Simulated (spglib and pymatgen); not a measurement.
Space group R-3, hexagonal axes (No. 148); a = 16.245 Å, b = 16.245 Å, c = 8.943 Å, α = 90.00°, β = 90.00°, γ = 120.00°

```json
[
 {"atom": "Li", "site": "18f", "symmetry": "1", "x": "0.1598", "y": "0.3916", "z": "0.1742"},
 {"atom": "Zr", "site": "18f", "symmetry": "1", "x": "0.0160", "y": "0.1214", "z": "0.1436"},
 {"atom": "H", "site": "3a", "symmetry": "-3.", "x": "0.0000", "y": "0.0000", "z": "0.0000"},
 {"atom": "Cl", "site": "18f", "symmetry": "1", "x": "0.1386", "y": "0.1198", "z": "0.3279"},
 {"atom": "Cl", "site": "18f", "symmetry": "1", "x": "0.1556", "y": "0.2567", "z": "0.0015"},
 {"atom": "Cl", "site": "18f", "symmetry": "1", "x": "0.0383", "y": "0.2643", "z": "0.3309"}
]
```

Question: List the strongest reflections for neutron radiation (λ = 1.5401 Å).

Answer: Simulated powder pattern, neutron, λ = 1.5401 Å (kinematic, ideal powder, no thermal factors, coherent scattering alone; the 30 strongest lines at most, above 1 %, up to 2θ = 90°):

| 2θ (°) | I/Imax (%) | hkl |
|---|---|---|
| 10.88 | 9.1 | (1 1 -2 0) |
| 19.40 | 7.1 | (2 1 -3 1)+(3 -1 -2 1) |
| 20.82 | 5.8 | (0 1 -1 2) |
| 21.86 | 5.6 | (2 2 -4 0) |
| 24.87 | 6.4 | (1 3 -4 1)+(4 -3 -1 1) |
| 29.39 | 64 | (3 2 -5 1)+(5 -2 -3 1) |
| 29.94 | 22 | (0003) |
| 31.94 | 5.9 | (1 1 -2 3)+(2 -1 -1 3) |
| 34.22 | 100 | (5 -3 -2 2)+(2 3 -5 2) |
| 39.38 | 5.2 | (4 2 -6 2)+(6 -2 -4 2) |
| 40.98 | 5.0 | (6 -5 -1 2)+(1 5 -6 2) |
| 46.24 | 5.2 | (3 5 -8 1)+(8 -5 -3 1) |
| 47.65 | 5.7 | (6 2 -8 1)+(8 -2 -6 1) |
| 48.82 | 44 | (1 7 -8 0) |
| 49.54 | 47 | (3 2 -5 4)+(5 -2 -3 4) |
| 58.01 | 18 | (10 -6 -4 1)+(4 6 -10 1) |
| 58.33 | 39 | (1 7 -8 3)+(8 -1 -7 3) |
| 58.97 | 22 | (5 -3 -2 5)+(2 3 -5 5) |
| 60.22 | 7.3 | (2 8 -10 0)+(8 2 -10 0) |
| 60.97 | 28 | (6 4 -10 2)+(10 -4 -6 2) |
| 62.22 | 11 | (0006) |
| 71.98 | 4.9 | (11 -4 -7 3)+(4 7 -11 3) |
| 72.10 | 21 | (10 -6 -4 4)+(4 6 -10 4) |
| 73.29 | 5.4 | (7 5 -12 2)+(12 -5 -7 2) |
| 78.38 | 7.4 | (11 -1 -10 3)+(1 10 -11 3) |
| 79.15 | 25 | (4 9 -13 1)+(11 1 -12 1) |
| 79.99 | 13 | (6 4 -10 5)+(10 -4 -6 5) |
| 80.82 | 17 | (3 2 -5 7)+(5 -2 -3 7) |
| 81.73 | 31 | (13 -4 -9 2)+(12 -11 -1 2) |
| 82.84 | 36 | (8 -1 -7 6)+(1 7 -8 6) |

The structure is the DFT-relaxed one (GGA, GGA+U or r2SCAN) of Materials Project entry mp-1198972. (spglib and pymatgen; tolerance 0.01 Å.)
